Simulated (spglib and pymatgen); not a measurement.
**Er(CoGe)6 in P6/mmm**

Space group P6/mmm (No. 191); a = 5.069 Å, b = 5.069 Å, c = 7.851 Å, α = 90.00°, β = 90.00°, γ = 120.00°

```
atom  site  symmetry       x       y       z
----  ----  --------  ------  ------  ------
Er      1a     6/mmm  0.0000  0.0000  0.0000
Co      6i       2mm  0.5000  0.5000  0.2501
Ge      2c      -6m2  0.3333  0.6667  0.0000
Ge      2d      -6m2  0.3333  0.6667  0.5000
Ge      2e       6mm  0.0000  0.0000  0.3444
```

In the conventional cell, repeated periodically, the Ge atom at (0.3333, 0.6667, 0.5000) of the first cell is removed; no atom relaxes.

Q: Which space group has the crystal after this change?

A: Hexagonal, point group -6m2 (order 12, from 24), Pearson symbol hP12. Sites in one of the equivalent settings:

Space group P-6m2 (No. 187); a = b = 5.0690 Å, c = 7.8505 Å, α = β = 90.00°, γ = 120.00°

| atom | site | symmetry | x | y | z |
|---|---|---|---|---|---|
| Er | 1a | -6m2 | 0.0000 | 0.0000 | 0.0000 |
| Co | 6n | .m. | 0.5000 | 0.5000 | 0.2501 |
| Ge | 1e | -6m2 | 0.6667 | 0.3333 | 0.0000 |
| Ge | 1c | -6m2 | 0.3333 | 0.6667 | 0.0000 |
| Ge | 1f | -6m2 | 0.6667 | 0.3333 | 0.5000 |
| Ge | 2g | 3m. | 0.0000 | 0.0000 | 0.3444 |

The structure is the DFT-relaxed one (GGA, GGA+U or r2SCAN) of Materials Project entry mp-1103894. Worked out with spglib and pymatgen to 0.01 Å.
